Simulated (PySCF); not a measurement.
Gas-phase reaction: 4 CH₃SiH + H₃SiCCH + C₄H₁₀ (isobutane) = 5 vinylsilane

Computed with PySCF and rigid-rotor harmonic-oscillator thermochemistry at 1 bar. † marks an energy on the PBE0/def2-TZVP geometry and frequencies. MP2 and CCSD(T) freeze the core. All species are closed-shell singlets. CH₃SiH: computed as isolated molecules; such fragments, hydroxides, amides, oligomers or adducts are transient or little studied in the gas. MP2 isn't extrapolated to the basis-set limit; its ΔH°(298 K) is -463.2 kJ in def2-SVP and -483.2 kJ in def2-TZVPP. CCSD(T) isn't extrapolated to the basis-set limit. The harmonic model lacks anharmonicity and excited electronic states, which grow with temperature; levels with a mode under 35 cm⁻¹ are left out. Internal rotation in CH₃SiH, C₄H₁₀ (isobutane), vinylsilane is treated as a harmonic vibration of one conformer, which makes the entropy rough.

ΔH° and ΔS° at 298 K: CCSD(T)/def2-SVP† -448 kJ, -174 J/K; HF/def2-TZVP† -516 kJ, -174 J/K; MP2/def2-SVP† -463 kJ, -174 J/K; PBE0/def2-SVP† -456 kJ, -174 J/K.

Task: With the heat capacities included, give log10 K (1 bar) at 1000, 1200, 1400, 1600, 2500 K from CCSD(T)/def2-SVP†, HF/def2-TZVP†, MP2/def2-SVP†, PBE0/def2-SVP†.

Result: 
```csv
T (K),CCSD(T)/def2-SVP†,HF/def2-TZVP†,MP2/def2-SVP†,PBE0/def2-SVP†
1000,14.5,18.1,15.3,15.0
1200,10.8,13.7,11.4,11.1
1400,8.1,10.7,8.7,8.4
1600,6.2,8.4,6.7,6.4
2500,1.4,2.8,1.7,1.5
```
